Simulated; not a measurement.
## TaGe: one structure

This cell was written in a non-standard basis with a shifted origin.

```
CELL_PARAMETERS angstrom
      0.00000     2.62844     2.62844
      5.25688     2.62844     2.62844
      2.62844     2.62844     0.00000
ATOMIC_POSITIONS crystal
  Ge 0.20523 0.98473 0.14978
  Ta 0.70523 0.48473 0.14978
```

Q: Reduce this cell to its standard setting and name the space group.

A: Cubic, point group m-3m, Pearson symbol cF8, rock salt structure; the primitive cell holds 2 atoms. Sites, in one of the equivalent choices of origin:

Space group Fm-3m (No. 225); a = 5.257 Å, b = 5.257 Å, c = 5.257 Å, α = 90.00°, β = 90.00°, γ = 90.00°

| atom | site | symmetry | x | y | z |
|---|---|---|---|---|---|
| Ge | 4a | m-3m | 0.0000 | 0.0000 | 0.0000 |
| Ta | 4b | m-3m | 0.5000 | 0.5000 | 0.5000 |

The structure was relaxed: PBE, not spin-polarised, no dispersion term. These elements were put into this structure type; it need not be a real phase. (spglib and pymatgen; tolerance 0.01 Å.)
